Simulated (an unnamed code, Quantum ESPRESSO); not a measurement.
An unnamed-code input for a self-consistent single point of LaAlCu₄ (P1, 6 atoms in the cell) (DFT, LDA (PW92), plane waves, PAW files made with PBE):

Input for the unnamed code:
```yaml
crystal:
  lattice:
    - [2.631450, -4.429995, 0.000000]
    - [2.631450, 4.429995, 0.000000]
    - [0.000000, 0.000000, 4.161410]
  atoms:
    - { symbol: La, position: [0.509782, 0.511032, -0.000435] }
    - { symbol: Al, position: [0.003377, 0.005659, 0.532612] }
    - { symbol: Cu, position: [0.141140, 0.816695, 0.012006] }
    - { symbol: Cu, position: [0.825909, 0.180541, -0.022313] }
    - { symbol: Cu, position: [0.024737, 0.500063, 0.466199] }
    - { symbol: Cu, position: [0.495055, -0.013991, 0.511931] }
kpoints:
  mp_grid:
    grid: [4, 4, 5]
hamiltonian:
  xc: lda
  pseudopotentials:
    paw: { folder: ./paw }
    kind: paw
scf:
  occupations:
    method: gaussian
    width: 0.05
output:
  forces: true
  eigenvalues: true
  stress: true
```

Q: Give the Quantum ESPRESSO input for the same structure, mesh, smearing and functional.

A: One input that does it (others would too):

```fortran
&CONTROL
    calculation = 'scf'
    prefix = 'laalcu4'
    outdir = './tmp'
    pseudo_dir = './'
    tprnfor = .true.
    tstress = .true.
/
&SYSTEM
    ibrav = 0
    nat = 6
    ntyp = 3
    ecutwfc = 50
    ecutrho = 400
    occupations = 'smearing'
    smearing = 'gauss'
    degauss = 0.0036749
/
&ELECTRONS
    conv_thr = 1.0d-9
/
ATOMIC_SPECIES
La   138.9055  la_lda_v1.uspp.F.UPF
Al    26.9815  al_lda_v1.uspp.F.UPF
Cu    63.5460  cu_lda_v1.2.uspp.F.UPF
CELL_PARAMETERS {angstrom}
   2.63145000    -4.42999500     0.00000000
   2.63145000     4.42999500     0.00000000
   0.00000000     0.00000000     4.16141000
ATOMIC_POSITIONS {crystal}
La    0.50978200    0.51103200   -0.00043500
Al    0.00337700    0.00565900    0.53261200
Cu    0.14114000    0.81669500    0.01200600
Cu    0.82590900    0.18054100   -0.02231300
Cu    0.02473700    0.50006300    0.46619900
Cu    0.49505500   -0.01399100    0.51193100
K_POINTS {automatic}
4 4 5  0 0 0
```

Basis, cutoffs, solver keys and any potentials are the target program's own. This input uses DFT, LDA (PZ), plane waves, GBRV 1.5 ultrasoft (LDA) pseudopotentials. LDA parametrisations can differ slightly between programs.

The starting cell comes from a database of computed structures (which also holds hypothetical and non-ambient phases and stackings), without a prior relaxation at this level. Its atoms were displaced at random from the sites of space group no. 65.
